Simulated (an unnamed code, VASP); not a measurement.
# Cross-check of TaTi7N8 (random alloy of the rock-salt TiN-TaN line, x = 0.125) between VASP and the unnamed code, part 2 of 2

Wanted: the spread between two codes on one cell, functional and k mesh. Of the first pair: The structure shown is the start of the unnamed-code relaxation below; VASP solves that cell, so the two are compared at the walk's first step.

VASP 6.6.1 and the unnamed code.

So far: Starting point; the unnamed code: relaxation, PBE.

## 3. VASP: single point, PBE, start cell, pair 1

Level of this step: PBE, no spin polarisation; plane waves and PAW (Ti_sv, N, Ta_pv) (VASP).

The same cell, functional, mesh and smearing now go to VASP, with its own data sets.

Lines of VASP's logs that name or quote its potential files are left out.

Contents of INCAR:

```
SYSTEM = TaTi7N8
PREC = Accurate
ENCUT = 520
EDIFF = 1E-06
NELM = 120
ISMEAR = -1
SIGMA = 0.1
LREAL = Auto
ALGO = Normal
GGA = PE
NBANDS = 320
LASPH = .TRUE.
LORBIT = 11
LWAVE = .FALSE.
LCHARG = .FALSE.
ISIF = 2
GGA_COMPAT = .FALSE.
KPAR = 8
```

Contents of POSCAR:

```
TaTi7N8
1.0
    8.5425000000      0.0000000000      0.0000000000
    0.0000000000      8.5425000000      0.0000000000
    0.0000000000      0.0000000000      8.5425000000
Ti N Ta
28 32 4
Direct
    0.0038045069      0.9985718466      0.9987591454
    0.0040854551      0.2482177349      0.2507462687
    0.2492478783      0.9990986245      0.2526543752
    0.2501024290      0.2513549898      0.9974246415
    0.0021071115      0.9983962540      0.4997131987
    0.9983845478      0.2490722856      0.7483874744
    0.2473748903      0.0005501902      0.7538893766
    0.2482528534      0.2539654668      0.5001229148
    0.0002809482      0.5014457126      0.0007023705
    0.9995083406      0.7513725490      0.2519637109
    0.2526543752      0.7535616037      0.0051155985
    0.0003745976      0.5020544337      0.5007433421
    0.0005384841      0.7517822651      0.7494761487
    0.2528065555      0.7504243488      0.4991161838
    0.4991864208      0.0001053556      0.9985484343
    0.5009423471      0.2513901083      0.2474451273
    0.7493824993      0.0000819432      0.2467895815
    0.7508223588      0.2469300556      0.9999063506
    0.4999356160      0.9981855429      0.5029792215
    0.7471232075      0.0012876793      0.7518642084
    0.5012350015      0.5003219198      0.0001755926
    0.4992683641      0.7443020193      0.2524319579
    0.7496751536      0.4997249049      0.2500438982
    0.7505765291      0.7493122622      0.0011589113
    0.5051331577      0.4955575066      0.4984957565
    0.5000995025      0.7494644425      0.7531167691
    0.7470178519      0.5007316359      0.7511852502
    0.7513257243      0.7505648229      0.5006613989
    0.2474919520      0.0020251683      0.9946151595
    0.2494234709      0.2534152766      0.2451741294
    0.9974246415      0.9996019900      0.2479367867
    0.0026807141      0.2521041850      0.0011823237
    0.2478080187      0.9993678665      0.5012350015
    0.2480187299      0.2484284460      0.7499678080
    0.0017442201      0.9995551653      0.7479192274
    0.9985133158      0.2504536143      0.5049224466
    0.2491776412      0.4973251390      0.9991805677
    0.2521744220      0.7506701785      0.2520690664
    0.9992976295      0.5011413521      0.2498214808
    0.9967339772      0.7466198420      0.9988176763
    0.2452677788      0.4992800702      0.5019373720
    0.2495288265      0.7504360550      0.7509628329
    0.0008779631      0.5002868013      0.7526368159
    0.9985016096      0.7509862452      0.5001814457
    0.7516300849      0.9989464442      0.0028680129
    0.7504009365      0.2517295874      0.2477729002
    0.5007433421      0.0019783436      0.2479953175
    0.4962247586      0.2526309628      0.0009599064
    0.7546151595      0.9956453029      0.5028855721
    0.7520163886      0.2495756512      0.7485864794
    0.4985425812      0.0012174422      0.7473222125
    0.4997600234      0.2520339479      0.5017617793
    0.7514544922      0.5005443371      0.0016037460
    0.7551185250      0.7510330699      0.2497746561
    0.4973719637      0.4987884109      0.2476675446
    0.4995844308      0.7523090430      0.0005033655
    0.7521100380      0.5059174715      0.4994205443
    0.7493356746      0.7515949663      0.7492537313
    0.5030260462      0.4997366111      0.7485513608
    0.4998302605      0.7527187591      0.5008721100
    0.2482294410      0.5029323968      0.2512028095
    0.2504653205      0.5002750951      0.7484342991
    0.5038103600      0.2507930934      0.7471934445
    0.7518759145      0.2501141352      0.4995610184
```

Contents of KPOINTS:

```
Automatic mesh
0
Gamma
2 2 2
0 0 0
```

The projector-augmented-wave data sets are Ti_sv, N and Ta_pv (PBE family, release 64).

Run with:

```console
$ mpirun -np 8 vasp_std
```

Numbers of over 12 decimals in the logs are rounded to 6 here.

Log:

```text
[banner, memory and clock lines left out]
running    8 mpi-ranks, on    1 nodes
[...]
|                                                                             |
|           W    W    AA    RRRRR   N    N  II  N    N   GGGG   !!!           |
|           W    W   A  A   R    R  NN   N  II  NN   N  G    G  !!!           |
|           W    W  A    A  R    R  N N  N  II  N N  N  G       !!!           |
|           W WW W  AAAAAA  RRRRR   N  N N  II  N  N N  G  GGG   !            |
|           WW  WW  A    A  R   R   N   NN  II  N   NN  G    G                |
|           W    W  A    A  R    R  N    N  II  N    N   GGGG   !!!           |
|                                                                             |
|     For optimal performance we recommend to set                             |
|       NCORE = 2 up to number-of-cores-per-socket                            |
|     NCORE specifies how many cores store one orbital (NPAR=cpu/NCORE).      |
|     This setting can greatly improve the performance of VASP for DFT.       |
|     The default, NCORE=1 might be grossly inefficient on modern             |
|     multi-core architectures or massively parallel machines. Do your        |
|     Unfortunately you need to use the default for GW and RPA                |
|     calculations (for HF NCORE is supported but not extensively tested      |
|     yet).                                                                   |
|                                                                             |

 LDA part: xc-table for (Slater+PW92), standard interpolation
 POSCAR, INCAR and KPOINTS ok, starting setup
[...]
entering main loop
       N       E                     dE             d eps       ncg     rms          rms(c)
DAV:   1     0.910954731753E+04    0.91095E+04   -0.24975E+05  5120   0.211E+03
DAV:   2     0.119008138815E+04   -0.79195E+04   -0.76803E+04  5120   0.689E+02
DAV:   3    -0.565274615645E+03   -0.17554E+04   -0.16922E+04  6608   0.267E+02
DAV:   4    -0.779625895052E+03   -0.21435E+03   -0.21054E+03  7472   0.902E+01
[...]
DAV:  20    -0.638746045078E+03   -0.52650E-05   -0.49235E-05  7792   0.218E-02    0.135E-02
DAV:  21    -0.638746047114E+03   -0.20362E-05   -0.12445E-05  6432   0.171E-02    0.929E-03
DAV:  22    -0.638746047280E+03   -0.16586E-06   -0.55944E-06  5040   0.122E-02
   1 F= -.63874605E+03 E0= -.63842146E+03  d E =-.649170E+00
```

OUTCAR, selected parts (step 3):

```text
  Total        4.2722613      3.8647511      3.7645959     -0.1388957     -0.0456332     -0.0798864
  in kB       10.9802804      9.9329248      9.6755126     -0.3569805     -0.1172835     -0.2053188
  external PRESSURE =      10.1962393 kB  Pullay stress =       0.0000000 kB

 POSITION                                       TOTAL-FORCE (eV/Angst)
 -----------------------------------------------------------------------------------
      0.03250      8.53030      8.53190        -0.376664      0.055958      0.025084
      0.03490      2.12040      2.14200        -0.422310     -0.038195     -0.135216
      2.12920      8.53480      2.15830         0.151176      0.168121     -0.371293
      2.13650      2.14720      8.52050        -0.296391     -0.496011      0.280291
      0.01800      8.52880      4.26880         0.091591     -0.086526      0.027927
      8.52870      2.12770      6.39310         0.087880     -0.149660      0.478347
      2.11320      0.00470      6.44010         0.151335     -0.243364     -0.659142
      2.12070      2.16950      4.27230        -0.146325     -0.815197     -0.197749
      0.00240      4.28360      0.00600        -0.393221     -0.107608     -0.027298
      8.53830      6.41860      2.15240        -0.015533      0.143383     -0.129589
      2.15830      6.43730      0.04370        -0.294381     -0.080378     -0.459104
      0.00320      4.28880      4.27760        -0.542372      0.123527      0.031297
      0.00460      6.42210      6.40240        -0.250196      0.026150     -0.017553
      2.15960      6.41050      4.26370        -0.205485      0.282824      0.087159
[...]
-----------------------------------------------------------------------------------
    total drift:                                0.001670      0.033694      0.004168

  FREE ENERGIE OF THE ION-ELECTRON SYSTEM (eV)
  ---------------------------------------------------
  free  energy   TOTEN  =      -638.7460472802 eV

  energy  without entropy=     -638.0968768130  energy(sigma->0) =     -638.42146205

[... 3 further parts left out ...]
[key lines of the parts left out:]
E-fermi :  11.0037
```

This run has no spin polarisation, so a moment on Ti, if there is one, isn't seen.

## 4. Differences

Known differences besides the potentials themselves: the data sets hold 548 valence electrons in the unnamed code (on its default PAW (the set named soft_2) files) and 540 in VASP; the cutoff is 420 eV in the unnamed code and 520 eV in VASP (PREC = Accurate, projectors in real space). Total energies have different zeros and are not compared.

Forces on 9 of the 64 atoms, those with the largest forces and the largest differences (eV/Å; atoms numbered as in POSCAR):

| atom | unnamed code x, y, z | VASP x, y, z |
| --- | --- | --- |
| Ti22 | 0.458, 0.767, -0.228 | 0.463, 0.776, -0.231 |
| Ti25 | -0.260, 0.981, -0.093 | -0.258, 0.997, -0.092 |
| Ti27 | 0.603, 0.345, 0.143 | 0.597, 0.358, 0.157 |
| N29 | 0.360, -0.201, 0.859 | 0.364, -0.200, 0.865 |
| N30 | 0.130, -0.785, 0.484 | 0.133, -0.802, 0.487 |
| N36 | 0.692, -0.013, -0.695 | 0.709, -0.013, -0.700 |
| N50 | 0.318, 0.066, 0.678 | 0.332, 0.068, 0.694 |
| N52 | -0.424, -0.449, -1.009 | -0.439, -0.454, -1.030 |
| Ta63 | -0.503, -0.264, 0.869 | -0.509, -0.270, 0.880 |

The forces differ by 7.0 meV/Å r.m.s., which is 2.1 % of the r.m.s. force of 0.337 eV/Å (both taken over all components).

## 5. The unnamed code: relaxation, PBE

This run makes the geometry at which the two programs are then compared.

The structure compared here is the end of the unnamed-code relaxation.

This is the run of step 2 again, met here at its other cell.

## 6. VASP: single point, PBE, relaxed cell, pair 2

The same cell, functional, mesh and smearing now go to VASP, with its own data sets.

Changes to INCAR since step 3:

```diff
@@ -2,3 +2,3 @@
 PREC = Accurate
-ENCUT = 520
+ENCUT = 600
 EDIFF = 1E-06
```

Contents of POSCAR:

```
TaTi7N8
1.0
    8.5418400000      0.0010500000      0.0003590000
    0.0010500000      8.5415280000      0.0000190000
    0.0003590000      0.0000190000      8.5422630000
Ti N Ta
28 32 4
Direct
    0.9999100000      0.9999800000      0.0002600000
    0.0005100000      0.2483300000      0.2480400000
    0.2500700000      0.0001200000      0.2500000000
    0.2480200000      0.2458200000      0.0018300000
    0.0018300000      0.9982800000      0.4999500000
    0.0002600000      0.2483200000      0.7522000000
    0.2481300000      0.9983600000      0.7501900000
    0.2480400000      0.2460800000      0.4983200000
    0.9962300000      0.5005500000      0.0001600000
    0.9984600000      0.7520500000      0.2500000000
    0.2500900000      0.7541900000      0.0001000000
    0.9980700000      0.5025700000      0.5000400000
    0.9983900000      0.7521800000      0.7502400000
    0.2500700000      0.7540600000      0.5000500000
    0.5004400000      0.9983200000      0.0021000000
    0.4998100000      0.2485500000      0.2480800000
    0.7502600000      0.9984800000      0.2481900000
    0.7520900000      0.2499900000      0.0021000000
    0.4983400000      0.9967100000      0.4979300000
    0.7522200000      0.9968000000      0.7521800000
    0.5044900000      0.5025600000      0.0018300000
    0.5020300000      0.7520100000      0.2499600000
    0.7502800000      0.5023700000      0.2484100000
    0.7503700000      0.7506700000      0.0002200000
    0.5025000000      0.5045000000      0.4982000000
    0.5020800000      0.7521600000      0.7501800000
    0.7521400000      0.5042400000      0.7519600000
    0.7503100000      0.7505900000      0.5000300000
    0.2500400000      0.9998500000      0.0002100000
    0.2496300000      0.2470700000      0.2495900000
    0.9995600000      0.9998700000      0.2499700000
    0.0003900000      0.2499500000      0.0006400000
    0.2500200000      0.9996100000      0.4999500000
    0.2470500000      0.2467800000      0.7506000000
    0.9995600000      0.9996200000      0.7502600000
    0.0024400000      0.2500500000      0.4995600000
    0.2502100000      0.5004200000      0.0001000000
    0.2500100000      0.7529900000      0.2499000000
    0.9974500000      0.5006100000      0.2499500000
    0.0001800000      0.7505300000      0.0003600000
    0.2502100000      0.5007700000      0.5000700000
    0.2496900000      0.7531100000      0.7502700000
    0.9973600000      0.5009600000      0.7502800000
    0.0004500000      0.7506700000      0.4998600000
    0.7502900000      0.9997200000      0.0002500000
    0.7506800000      0.2496600000      0.2476100000
    0.5007700000      0.9996600000      0.2499500000
    0.4997900000      0.2501200000      0.0025600000
    0.7501900000      0.9980300000      0.5000500000
    0.7529600000      0.2497200000      0.7530400000
    0.5008200000      0.9979000000      0.7501500000
    0.4972900000      0.2502100000      0.4972100000
    0.7504000000      0.5010000000      0.0002200000
    0.7504400000      0.7510600000      0.2496200000
    0.5032200000      0.5009900000      0.2499400000
    0.5002900000      0.7506300000      0.0006000000
    0.7503000000      0.5031500000      0.5000600000
    0.7507500000      0.7510800000      0.7506400000
    0.5035900000      0.5034600000      0.7501800000
    0.4999500000      0.7507600000      0.4995300000
    0.2502400000      0.5002700000      0.2501000000
    0.2488000000      0.5017600000      0.7500800000
    0.4999700000      0.2489200000      0.7516900000
    0.7516100000      0.2502300000      0.4985300000
```

KPOINTS is that of step 3.

Run with:

```console
$ mpirun -np 8 vasp_std
```

Log:

```text
[banner, memory and clock lines left out]
running    8 mpi-ranks, on    1 nodes
[...]
[... a notice as in an earlier step ...]

 LDA part: xc-table for (Slater+PW92), standard interpolation
 POSCAR, INCAR and KPOINTS ok, starting setup
[...]
entering main loop
       N       E                     dE             d eps       ncg     rms          rms(c)
DAV:   1     0.962350967381E+04    0.96235E+04   -0.27277E+05  5120   0.232E+03
DAV:   2     0.131714312807E+04   -0.83064E+04   -0.80669E+04  5120   0.737E+02
DAV:   3    -0.541280751989E+03   -0.18584E+04   -0.17885E+04  6576   0.282E+02
DAV:   4    -0.778188290716E+03   -0.23691E+03   -0.23199E+03  7448   0.969E+01
[...]
DAV:  20    -0.639453735702E+03   -0.23141E-05   -0.49367E-05  7704   0.242E-02    0.155E-02
DAV:  21    -0.639453738366E+03   -0.26641E-05   -0.12979E-05  6616   0.169E-02    0.107E-02
DAV:  22    -0.639453738983E+03   -0.61671E-06   -0.93615E-06  5880   0.143E-02
   1 F= -.63945374E+03 E0= -.63913132E+03  d E =-.644842E+00
```

OUTCAR, selected parts (step 6):

```text
  Total        1.4044108      1.3888667      1.4013675      0.0014570     -0.0025285     -0.0051342
  in kB        3.6103126      3.5703535      3.6024891      0.0037456     -0.0064999     -0.0131984
  external PRESSURE =       3.5943851 kB  Pullay stress =       0.0000000 kB

 POSITION                                       TOTAL-FORCE (eV/Angst)
 -----------------------------------------------------------------------------------
      8.54212      8.54241      0.00260        -0.000882      0.000459      0.001545
      0.00471      2.12112      2.11883        -0.000135      0.001563      0.000226
      2.13615      0.00129      2.13566        -0.001578     -0.004595      0.000050
      2.11881      2.09994      0.01573         0.001106     -0.000440     -0.001136
      0.01686      8.52685      4.27072        -0.000474      0.000621     -0.000079
      0.00275      2.12105      6.42550        -0.000433      0.000475      0.001161
      2.12080      8.52779      6.40843        -0.001095      0.000499     -0.001221
      2.11916      2.10217      4.25687         0.000798     -0.001107      0.001447
      8.51016      4.27651      0.00173         0.001860     -0.001502      0.000317
      8.52956      6.42471      2.13594         0.001255      0.001128     -0.000175
      2.13702      6.44220      0.00096         0.001063     -0.000840     -0.000429
      8.52606      4.29377      4.27184         0.000464     -0.002370     -0.000069
      8.52915      6.42583      6.40912         0.000525      0.001716      0.000347
      2.13703      6.44110      4.27166        -0.000110      0.000443      0.000381
[...]
-----------------------------------------------------------------------------------
    total drift:                               -0.006525      0.000712     -0.001762

  FREE ENERGIE OF THE ION-ELECTRON SYSTEM (eV)
  ---------------------------------------------------
  free  energy   TOTEN  =      -639.4537389831 eV

  energy  without entropy=     -638.8088966449  energy(sigma->0) =     -639.13131781

[... 1 part as in an earlier step ...]

[... 2 further parts left out ...]
[key lines of the parts left out:]
E-fermi :  10.9987
```

The run ends at a pressure of 0.36 GPa, with forces up to 0.016 eV/Å.

## 7. Side by side

What differs besides the data sets and the points named for the pairs above, as far as they apply: the data sets hold 548 valence electrons in the unnamed code (on its default PAW (the set named soft_2) files) and 540 in VASP; the cutoff is 420 eV in the unnamed code and 600 eV in VASP (PREC = Accurate, projectors in real space). Total energies have different zeros and are not compared.

Compared:

| quantity | unnamed code | VASP | difference |
| --- | --- | --- | --- |
| pressure (GPa) | 0.00 | 0.36 | -0.36 |

The largest component of a force difference here is 12 meV/Å.

## 8. Outcome

| Quantity | Value |
| --- | --- |
| r.m.s. force difference (single point, PBE, start cell, pair 1) | 2.1 % of the r.m.s. force |
| difference in pressure (single point, PBE, relaxed cell, pair 2) | -0.36 GPa |

What this shows: The r.m.s. force difference is 2.1 % of the r.m.s. force (single point, PBE, start cell, pair 1), within the 3 % picked in this series as the mark of a large difference. The data sets hold unlike numbers of valence electrons (548 in the unnamed code and 540 in VASP), so part of the differences may come from the potentials. Such differences can come from data sets, numerical settings and the points named under the comparisons, not from the functional's error against experiment.

[Lines on the potential files, build, host, timing and source positions are cut from VASP's logs without a mark.]

[Logs are printed without paths, hosts, clocks, repeated set-up lines and the standing remarks that a program may print on its own settings, such as how far it seeks lower states.]

[Hosts, paths, dates, database ids (printed as entryN), source tags and the programs' standing remarks are cut or masked in the printed files.]

[VASP runs that did not converge can be left out without a line of their own.]
